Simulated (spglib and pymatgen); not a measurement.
Film: Ba2DyCu3O7, Pmmm (No. 47), a = 3.8381 Å, b = 3.9461 Å, c = 11.7857 Å, α = β = γ = 90.00°.

Substrate: Ge, Fd-3m, origin choice 1 (No. 227), a = b = c = 5.6749 Å, α = β = γ = 90.00°; face (111).

Question: Find a small coincidence cell for low-index faces of Ba2DyCu3O7 on Ge (111), and its misfit.

Answer: One answer among several that fit: lattice matching after Zur and McGill, cells up to 250 Å², about 3 % in length and 1 % in angle, strain as put on the film; geometry alone, chemistry at the interface ignored.

| film face | film meshes | substrate meshes | area (Å²) | side 1 (Å) | side 2 (Å) | angle (°) | strain 1 (%) | strain 2 (%) |
|---|---|---|---|---|---|---|---|---|
| (100) | 3 | 10 | 139.4 | 4.01 | 34.75 | 90.0 | +1.7 | -1.7 |
| (010) | none | – | – | – | – | – | – | – |
| (001) | 9 | 10 | 139.4 | 4.01 | 34.75 | 90.0 | +1.7 | +0.6 |
| (110) | none | – | – | – | – | – | – | – |

Ge: The structure is the DFT-relaxed one (GGA, GGA+U or r2SCAN) of Materials Project entry mp-32.

Coordinates from mp-622105 of the Materials Project (computed, not measured). Analysis: spglib and pymatgen, 0.01 Å.
